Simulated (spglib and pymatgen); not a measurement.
Space group Cmcm (No. 63); a = 12.6957 Å, b = 7.4951 Å, c = 9.6264 Å, α = β = γ = 90.00°

| atom | site | symmetry | x | y | z |
|---|---|---|---|---|---|
| Er | 8g | ..m | 0.3389 | 0.3368 | 0.2500 |
| Ga | 4c | m2m | 0.0000 | 0.1330 | 0.2500 |
| Ga | 16h | 1 | 0.1637 | 0.1748 | 0.0773 |
| Ga | 8f | m.. | 0.0000 | 0.6615 | 0.0637 |
| Ga | 8g | ..m | 0.1078 | 0.4475 | 0.2500 |
| Ru | 8e | 2.. | 0.3229 | 0.0000 | 0.0000 |
| Ru | 4a | 2/m.. | 0.0000 | 0.0000 | 0.0000 |

### Question
Do the factor-group analysis of the Γ-point phonons.

### Answer
Point group mmm, 28 atoms in the primitive cell, 84 modes. Γ = 11Ag + 11B1g + 8B2g + 9B3g + 8Au + 12B1u + 14B2u + 11B3u. Acoustic: B1u + B2u + B3u. IR active: 11B1u + 13B2u + 10B3u. Raman active: 11Ag + 11B1g + 8B2g + 9B3g. Silent: 8Au. (Labels as in phonopy's character tables, standard setting.)

Coordinates from mp-1212887 of the Materials Project (computed, not measured). Analysis: spglib and pymatgen, 0.01 Å.
